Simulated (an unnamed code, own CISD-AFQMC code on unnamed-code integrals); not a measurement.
CH4Ge, SMILES `[CH3][GeH]` (excited triplet) (charge 0, multiplicity 3). This triplet is an excited state, 1.08 eV above the relaxed singlet at the level frozen-core CCSD(T)/cc-pVTZ // PBE0-D3(BJ)/def2-TZVP (unnamed code).

Cartesian coordinates (Å):
```xyz
6

C     -0.6436     0.0009    -0.0205
Ge     1.2191    -0.5536    -0.3579
H     -0.8471    -0.0403     1.0502
H     -1.3188    -0.6769    -0.5409
H     -0.7936     1.0147    -0.3938
H      2.3839     0.2552     0.2629
```
Charge 0, spin multiplicity 3.

Frozen-core energies in cc-pVDZ from the unnamed code at a geometry from PBE0-D3(BJ)/def2-TZVP; the HF reference has <S^2> = 2.00 and the T1 diagnostic is 0.009.

```json
[
 {"level": "HF", "energy (Ha)": "-2115.47035"},
 {"level": "MP2", "energy (Ha)": "-2115.70168"},
 {"level": "CCSD", "energy (Ha)": "-2115.73432"}
]
```

Task: Estimate the energies of CCSD(T), CCSDT, phaseless AFQMC, CISD trial (own CISD-AFQMC code on the unnamed code integrals; ±0.22 mHa) and CCSDT(Q), and give each level's difference from CCSDT(Q).

Result: 
```
level                                                                             energy (Ha)  difference from CCSDT(Q) (mHa)
--------------------------------------------------------------------------------  -----------  ------------------------------
MP2                                                                               -2115.70168                           41.28
CCSD                                                                              -2115.73432                            8.64
CCSD(T)                                                                           -2115.74188                            1.08
CCSDT                                                                             -2115.74264                            0.32
phaseless AFQMC, CISD trial (own CISD-AFQMC code on the unnamed code integrals; ±0.22 mHa)  -2115.74286                            0.11
CCSDT(Q)                                                                          -2115.74296                            0.00
```
